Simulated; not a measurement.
**Bethe-Salpeter calculation for RbNaTeF6 (vacancy-ordered double perovskite-derived) (F-43m)**

How strongly are electron and hole bound in RbNaTeF6 (vacancy-ordered double perovskite-derived) (F-43m), and what does that do to ε₂?

Calculated with an electronic-structure code; G0W0 and the Bethe-Salpeter equation on PBE, plane waves, PAW.

**1. Set-up**

The structure is cubic, space group F-43m (No. 216). Conventional cell: a = 8.878 Å, b = 8.878 Å, c = 8.878 Å, α = 90.00°, β = 90.00°, γ = 90.00°. Nearest to Na lie 12 F at 3.14 Å. Nearest to Rb lie 12 F at 3.14 Å. Te has 6 F at 2.09 Å nearest. Nearest to F lie 1 Te at 2.09 Å and 2 Na at 3.14 Å and 2 Rb at 3.14 Å. It derives from Rb2TeF6. Farther neighbours and most contacts between anions are not listed.

The structure was relaxed with PBE. The runs that relaxed it are not among those shown. Spin-orbit coupling is left out unless a step names it. The default PAW set here is soft_2. Its files were made with PBE.

**2. G0W0 for the gap opening**

G0W0 replaces the xc potential by the self-energy, built once from these orbitals. Only a window of levels is corrected, while the sums run over the empty bands that the input names.

This step: G0W0 on PBE, plane waves, PAW.

Contents of input.yaml:

```yaml
crystal:
  lattice:
    - [0.0, 4.4392216949, 4.4392216949]
    - [4.4392216949, 0.0, 4.4392216949]
    - [4.4392216949, 4.4392216949, 0.0]
  atoms:
    - { symbol: Na, position: [0.75, 0.75, 0.75] }
    - { symbol: Rb, position: [0.25, 0.25, 0.25] }
    - { symbol: Te, position: [0.0, 0.0, 0.0] }
    - { symbol: F, position: [0.2354042237, 0.7645957763, 0.7645957763] }
    - { symbol: F, position: [0.2354042237, 0.2354042237, 0.7645957763] }
    - { symbol: F, position: [0.7645957763, 0.7645957763, 0.2354042237] }
    - { symbol: F, position: [0.7645957763, 0.2354042237, 0.2354042237] }
    - { symbol: F, position: [0.2354042237, 0.7645957763, 0.2354042237] }
    - { symbol: F, position: [0.7645957763, 0.2354042237, 0.7645957763] }
kpoints:
  mp_grid: { grid: [4, 4, 4] }
hamiltonian:
  xc: pbe
scf:
  occupations: { method: fixed }
gw:
  n_empty_bands: 522
  ecut_chi: 120.0
  qp_bands: [v3, c3]
  qp_kpoints: band_edges
  screening: { model: contour_deformation }
```

Run with:

```bash
$ dft run input.yaml --threads 4 --pin off --max-ram 17510MiB --backend cpu --events-out ev --progress --plain --runs-dir out
```

Numbers of over 12 decimals in the logs are rounded to 6 here.

The log of the run:

```text
Engine: dft, aarch64-unknown-linux-gnu
Pseudopotentials: kind: paw
Pseudopotential: Na, paw, valence charge 9, recommended cutoff 420 eV (normal), Na.paw
Pseudopotential: Rb, paw, valence charge 9, recommended cutoff 420 eV (normal), Rb.paw
Pseudopotential: Te, paw, valence charge 16, recommended cutoff 420 eV (normal), Te.paw
Pseudopotential: F, paw, valence charge 7, recommended cutoff 420 eV (normal), F.paw
Functional definition: PBE
  parameter kappa = 0.804
  parameter beta = 0.066725
  exchange = pbe_x(kappa = kappa, mu = beta*pi^2/3)
  correlation = pbe_c(beta = beta)
Crystal: 9 atoms, lattice volume = 174.965 Å³
Basis set: ecut = 420 eV, 3479 PW (Γ)
Bands: 47, of which v1, the nominal top of the filled ones, is band 38 counted from 1 (37 counted from 0)
Symmetry: 24 space group operations
Space group: F-43m (ITA 216), of the structure as read, at distance tolerance 5.6e-5 Å
k-points: 8 of 64 (time reversal used)
Non-local potential: Na, projectors of the file, l = 0: 3, l = 1: 2, l = 2: 1
Non-local potential: Rb, projectors of the file, l = 0: 3, l = 1: 2, l = 2: 2
Non-local potential: Te, projectors of the file, l = 0: 2, l = 1: 2, l = 2: 2, l = 3: 2
Non-local potential: F, projectors of the file, l = 0: 2, l = 1: 2, l = 2: 1
PAW form: soft (Blöchl's): semilocal exchange-correlation on the pseudo side does not see the compensation charge
PAW one-centre angular grid: Na, 110 points (default); XC on 64 Gauss nodes
PAW one-centre angular grid: Rb, 110 points (default); XC on 64 Gauss nodes
PAW one-centre angular grid: Te, 590 points (default); XC on 64 Gauss nodes
[...]
k-point 7: bands = [... 34 lower, -0.4981, -0.3519, -0.3339, 2.3551, 6.7241, 6.8460, 6.8668, 8.3937, ... 5 higher]
--- G₀W₀: contour deformation, 6 samples at zero and on the imaginary axis and 3 off it, 64 q-points, 522 empty bands' worth ---
  eigenvalues of the whole cell's RPA ε∞ on this k-mesh (on a slab, of 1 + 4πα/V) = 2.0838, 2.0838, 2.0838; static W/v taken at q = 0 is 0.479894
  bands read: the sum over 560 bands ends inside a degenerate multiplet in 2 slots, whose members it reads at an even weight; the widest, k=0: bands 559 to 561 (counted from 1) at 2/3 each
  gw.qp_kpoints: band_edges: 8 of 8 stored k-points solved, in 1 pass; an edge of the gap read off the rows below is read off those points alone
    ik  band        ε_KS         Σx   Σc(E_QP)       V_xc       Z   E_QP_lin       E_QP  E_QP is
     0    36     -0.2198   -31.5349     6.1106   -23.7024  0.7364    -2.0105    -1.9417  root
     0    37     -0.2198   -31.5349     6.1106   -23.7024  0.7364    -2.0105    -1.9417  root
     0    38      1.7906   -26.2376     2.8026   -22.0648  0.7910     0.3976     0.4204  root
     0    39      6.6079    -4.5280    -2.7691    -8.3926  0.8766     7.7142     7.7035  root
     0    40      6.7037   -13.3118    -2.7705   -17.7946  0.8282     8.4453     8.4160  root
     0    41      6.7037   -13.3118    -2.7705   -17.7946  0.8282     8.4453     8.4160  root
     1    36     -0.2911   -31.3401     6.0954   -23.5138  0.7360    -2.0928    -2.0221  root
     1    37     -0.2634   -31.4424     6.1137   -23.5994  0.7359    -2.0628    -1.9926  root
[...]
7    38      2.3551   -28.4127     2.9276   -24.2617  0.7862     1.1160     1.1316  root
     7    39      6.7241   -12.9191    -2.5207   -17.1189  0.8303     8.4318     8.4032  root
     7    40      6.8460   -13.8453    -2.7057   -18.2870  0.8253     8.6136     8.5821  root
     7    41      6.8668   -14.1844    -2.6427   -18.5844  0.8236     8.6564     8.6241  root
[key lines of the parts left out:]
SCF converged after 7 iterations
Free energy (F): -16588.053003 eV
Fermi energy:    2.355071 eV
```

Elapsed: 10 min, on 4 threads of Arm Neoverse V1, shared host; peak memory 3.9 GiB; 38 min of CPU time.

Numbers from this step:

| Quantity | Value |
| --- | --- |
| bands summed | 560 |
| RPA ε∞ on this mesh (eigenvalues) | 2.084, 2.084, 2.084 |
| plane waves in the screening matrix | 531 |
| q-points in the mesh | 64 |
| G0W0 gap on the mesh | 6.572 eV |
| k of the valence top | 0.25, -0.5, -0.25 |
| k of the conduction bottom | 0, 0, 0 |
| starting gap on the mesh | 3.907 eV |
| Z at the valence top | 0.7862 |
| Z at the conduction bottom | 0.8766 |
| least direct G0W0 gap on the computed points | 6.779 eV |

The gap on the mesh goes from 3.91 eV to 6.57 eV, a correction of +2.66 eV, though a band edge has moved to another state.

The least gap on the mesh changes by +2.665 eV and the levels at the start's least direct gap part by 2.762 eV; the latter is taken as a rigid shift (scissors) of the empty bands in the next step.

**3. Excitons and spectrum**

Optical absorption needs the electron-hole interaction, solved here in a basis of vertical transitions on the mesh. The screening is rebuilt for this mesh, statically, with 284 empty bands and 150 eV, which need not match the G0W0 run that gave the shift.

This step: Bethe-Salpeter equation with static RPA screening on PBE, plane waves, PAW.

input.yaml: that of step 2 with these lines changed.

```diff
@@ -22,6 +22,14 @@
 gw:
-  n_empty_bands: 522
-  ecut_chi: 120.0
-  qp_bands: [v3, c3]
-  qp_kpoints: band_edges
-  screening: { model: contour_deformation }
+  n_empty_bands: 284
+  ecut_chi: 150
+  qp_bands: [v1, c1]
+  qp_kpoints: []
+  bse:
+    transition_bands: [v7, c6]
+    qp_source: scissors
+    spin: both
+    broadening: 0.1
+    e_max: 12
+    de: 0.1
+    n_excitons: 12
+    scissors: 2.762
```

The log of the run:

```text
[...]
Crystal: 9 atoms, lattice volume = 174.965 Å³
Basis set: ecut = 420 eV, 3479 PW (Γ)
Bands: 47, of which v1, the nominal top of the filled ones, is band 38 counted from 1 (37 counted from 0)
[... 1 set-up line left out ...]
[...]
k-points: 8 of 64 (time reversal used)
[...]
SCF iter   1: F=—  HF=-16588.054308 eV  |F-HF|=—  |Δ(HF+E_count)|=         —  Δρ=1.68e-3  dr2=6.76e-3  ethr=1.77e-3  ⟨swp⟩=4.0  Hψ=1438  notcnv=0  defer=47
[...]
SCF iter   7: F=-16588.053003 eV  HF=-16588.053003 eV  |F-HF|=3.05e-8  |Δ(HF+E_count)|=   2.84e-8  Δρ=4.49e-6  dr2=3.10e-8  ethr=1.32e-10  ⟨swp⟩=12.0  Hψ=1819  notcnv=0
SCF 1 converged in 7 iterations: F = -16588.053003 eV  dr2 = 3.10e-8
[...]
NSCF: frozen V_eff on 8 k-points
G₀W₀ screening: q 1/8
[... further progress lines ...]
BSE kernel: spin channel 1/2
BSE solve: spin channel 1/2
BSE kernel: spin channel 2/2
BSE solve: spin channel 2/2
[...]
SCF converged after 7 iterations
Free energy (F): -16588.053003 eV
[...]
Internal energy: -16588.053003 eV  (E = F + TS)
E sigma→0 (E₀):  -16588.053003 eV
Fermi energy:    2.355071 eV
[...]
--- Band table (eV; the first three rows and the last of 8) ---
  k-point 0: bands = [... 34 lower, -0.2198, -0.2198, -0.2198, 1.7906, 6.6079, 6.7037, 6.7037, 6.7037, ... 5 higher]
  k-point 1: bands = [... 34 lower, -0.2911, -0.2911, -0.2634, 2.0275, 6.3439, 6.8621, 6.8621, 7.3374, ... 5 higher]
  k-point 2: bands = [... 34 lower, -0.3553, -0.3553, -0.3211, 2.2459, 6.2623, 7.0186, 7.0186, 7.9142, ... 5 higher]
  k-point 7: bands = [... 34 lower, -0.4981, -0.3519, -0.3339, 2.3551, 6.7241, 6.8460, 6.8668, 8.3937, ... 5 higher]
--- G₀W₀: static screening alone, 64 q-points, 284 empty bands' worth ---
[...]
no quasiparticle row is asked (gw.qp_kpoints: []): no self-energy is formed
--- BSE, the full Hamiltonian: transition bands 32..44 (1-based), QP source scissors Δ = 2.7620 eV, η = 0.1000 eV ---
  direct gap over the transition bands E_g = 6.7784 eV
  independent-particle ε₂ (isotropic): the first peak in photon energy that reaches 0.5 of the largest value on the photon grid stands at 7.0000 eV
  singlet: D = 2772 transitions (at most N_k N_v N_c = 64·7·7), matrices of 5.13 MB by symmetry, their asymmetry as assembled 2.45e-13
    solver: dense (2772 poles)
    ε₂ (isotropic): the first peak in photon energy that reaches 0.5 of the largest value on the photon grid stands at 4.8000 eV
    lowest excitons Ω (binding E_g − Ω): Ω1 = 4.7738 eV (2.0046 eV) Ω2 = 4.7738 eV (2.0046 eV) Ω3 = 4.7738 eV (2.0046 eV)
  triplet (exchange-off; dark — its exciton energies are the physical product): D = 2772 transitions (at most N_k N_v N_c = 64·7·7), matrices of 5.13 MB by symmetry, their asymmetry as assembled 2.45e-13
    solver: dense (2772 poles)
[...]
```

Elapsed: 1.8 min, on 4 threads; peak memory 1.9 GiB; 6.9 min of CPU time.

bse_excitons_triplet.tsv:

```text
# bse excitons: channel = triplet (dark — its exciton energies are the physical product), n_excitons = 12 (ranked ascending in energy_ev)
# transition_bands = [32, 44] (1-based inclusive; [v7, c6]), kernel dimension D = 2772 (at most N_k N_v N_c = 64 x 7 x 7), memory of the matrices that symmetry leaves = 5131056 bytes
# qp_source = scissors, shift_ev = 2.762000
# broadening_ev = 0.100000
# hamiltonian = full (excitation and de-excitation coupled)
# exchange_cutoff = none
# solver = dense
# direct_gap_ev = 6.778374
# matrix_asymmetry = 2.450980e-13
# rank	energy_ev	weight_ang2	binding_ev
1	3.193090	1.289176e1	3.585284
2	3.193090	1.289176e1	3.585284
3	3.193090	1.289176e1	3.585284
4	5.525777	0.000000e0	1.252597
5	5.826325	3.243749e-2	0.952049
6	5.826325	3.243749e-2	0.952049
7	5.826325	3.243749e-2	0.952049
8	5.865587	0.000000e0	0.912787
9	5.916893	0.000000e0	0.861481
10	5.916893	0.000000e0	0.861481
11	5.933495	2.822728e-2	0.844879
12	5.933495	2.822728e-2	0.844879
```

Numbers from this step:

| Property | Result |
| --- | --- |
| RPA ε∞ on this mesh (eigenvalues) | 2.078, 2.078, 2.078 |
| lowest singlet exciton | 4.774 eV |
| binding of the lowest state below the direct gap | 2.005 eV |
| first strong exciton (over a fiftieth of the strongest listed) | 4.774 eV |
| direct gap of the transition levels | 6.778 eV |
| transitions in the window | 2772 |
| lowest triplet exciton | 3.193 eV |
| triplet binding | 3.585 eV |

The lowest singlet stands at 4.774 eV, 2.005 eV under the least direct gap on its mesh.

Singlet. Exciton lines, with heights relative to the strongest:

```
position (eV)  lines merged             label  weight, relative
        4.774             3  binding 2.005 eV               100
        5.601             1  binding 1.177 eV               0.0
        5.868             1  binding 0.911 eV               0.0
        5.886             3  binding 0.892 eV               1.5
        5.918             2  binding 0.860 eV               0.0
        5.938             2  binding 0.841 eV               0.2
```

Labels count from the least direct gap. A state built on deeper or higher bands can be bound though it lies near or above that gap.

Lorentzian half-width 0.1 eV; transition window only. Limits: finite bands, cutoff and mesh; no spin-orbit coupling. The ε₂ by photon energy; read off at these points:

```
photon energy (eV)  BSE xx=yy=zz  no interaction, no local fields xx=yy=zz
              0.00             0                                         0
              0.30        7.7e-4                                    4.4e-4
              0.60       0.00157                                    8.9e-4
              1.00       0.00274                                   0.00151
              1.30       0.00375                                   0.00201
              1.60       0.00494                                   0.00256
              1.90       0.00641                                   0.00316
              2.30       0.00903                                   0.00407
              2.60        0.0118                                   0.00488
              2.90        0.0158                                   0.00583
              3.20        0.0221                                   0.00695
              3.60        0.0381                                   0.00885
              3.90        0.0658                                    0.0107
              4.20         0.144                                    0.0131
              4.50         0.555                                    0.0162
              4.80          4.34                                    0.0206
              4.90          1.80                                    0.0224
              5.20         0.262                                    0.0296
              5.50         0.119                                    0.0409
              5.80         0.138                                    0.0605
              6.20         0.179                                     0.123
              6.50         0.375                                     0.286
              6.80          1.38                                      1.40
              7.10          1.96                                      3.14
              7.20          4.14                                      2.98
              7.50         0.859                                      3.41
              7.80         0.230                                     0.637
              8.10         0.140                                     0.252
              8.40         0.502                                     0.188
              8.80         0.241                                     0.198
              9.10         0.311                                     0.205
              9.40         0.263                                     0.964
              9.70         0.196                                      1.68
             10.10        0.0600                                      1.49
             10.40        0.0717                                     0.462
             10.70        0.0740                                     0.259
             11.00        0.0403                                     0.180
             11.40        0.0806                                     0.195
             11.70         0.362                                     0.125
             11.80         0.522                                    0.0695
             12.00         0.238                                    0.0398
```

**4. Summary of results**

| Quantity | Value |
| --- | --- |
| direct gap of the transition levels | 6.778 eV |
| lowest singlet exciton | 4.774 eV |
| binding of the lowest state below the direct gap | 2.005 eV |
| first strong exciton (over a fiftieth of the strongest listed) | 4.774 eV |
| lowest triplet exciton | 3.193 eV |
| BSE settings | 4×4×4 mesh, bands v7 to c6, scissors 2.762 eV, screening to 150 eV, broadening 0.1 eV |
| known limits | not at the basis limit; no spin-orbit coupling |

In words: The lowest singlet lies at 4.774 eV, 2.005 eV below the direct gap of 6.778 eV and is bright. The lowest triplet lies 1581 meV below the lowest singlet; electron-hole exchange lifts the singlet. Averaged over the axes and within the window, the tallest peak of ε₂ lies at 7.4 eV without the electron-hole interaction and at 4.8 eV with it (not always the same feature), and its height goes from 4.2 to 4.3; the share of the area under ε₂ that lies below the direct gap goes from 5 % (broadening alone) to 42 %. One cell of this mesh carries a screened Coulomb term of about 0.88 eV (Madelung constant of a cube times e² over ε∞ and the supercell's size), and the binding is 2.3 times that, so the term does not set it; only a second mesh can show it settled. A rigid shift treats all transitions alike. In the G0W0 table the openings from the upper filled bands to the empty bands at the same k run from +2.47 to +3.57 eV (median +3.36), where the shift is +2.76 eV, so peaks stand off by such differences. Screening is static and electronic alone, with no phonons, and the spectrum holds only transitions inside the band window. The many-body steps are scalar-relativistic: spin-orbit coupling is not in them.

[Paths, hosts, dates, memory and timing lines, banners, echoed tables and standing remarks are left out of the program output.]

[Logs are printed without paths, hosts, clocks, repeated set-up lines and the standing remarks that a program may print on its own settings, such as how far it seeks lower states.]

[Runs of the session that timed out or met a known fault of the program may be left out.]

[Cells called generated may have been cut or substituted from an entry of the Crystallography Open Database or the Materials Project.]

[Hosts, paths, dates, database ids (printed as entryN), source tags and the programs' standing remarks are cut or masked in the printed files.]
